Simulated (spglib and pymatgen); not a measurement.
## PrAgGe in P6₃mc

Space group P6₃mc (No. 186); a = b = 4.5346 Å, c = 7.8145 Å, α = β = 90.00°, γ = 120.00°

```json
[
 {"atom": "Pr", "site": "2a", "symmetry": "3m.", "x": "0.0000", "y": "0.0000", "z": "0.0136"},
 {"atom": "Ag", "site": "2b", "symmetry": "3m.", "x": "0.6667", "y": "0.3333", "z": "0.2803"},
 {"atom": "Ge", "site": "2b", "symmetry": "3m.", "x": "0.3333", "y": "0.6667", "z": "0.2289"}
]
```

Task: How many optical modes are there at Γ, of which symmetry, and which show in IR and Raman spectra?

Result: Point group 6mm, 6 atoms in the primitive cell, 18 modes. Γ = 3A1 + 3B1 + 3E1 + 3E2. Acoustic: A1 + E1. IR active: 2A1 + 2E1. Raman active: 2A1 + 2E1 + 3E2. Silent: 3B1. (Labels as in phonopy's character tables, standard setting.)

Task: State what symmetry allows for the dielectric, piezoelectric and elastic tensors.

Result: 
```
Property                                                                                Value
------------------------  -------------------------------------------------------------------
Point group                                                                               6mm
Centre of inversion                                                                        no
Chiral (Sohncke) group                                                                     no
Spontaneous polarisation                                                allowed, components z
Dielectric tensor                                       2 independent; non-zero ε11, ε22, ε33
Piezoelectric tensor                          3 independent; non-zero d15, d24, d31, d32, d33
Elastic tensor            5 independent; non-zero C11, C12, C13, C22, C23, C33, C44, C55, C66
```

(Cartesian frame: a along x, b in the xy plane; Voigt indices.)

The structure is the DFT-relaxed one (GGA, GGA+U or r2SCAN) of Materials Project entry mp-1206286. (spglib and pymatgen; tolerance 0.01 Å.)
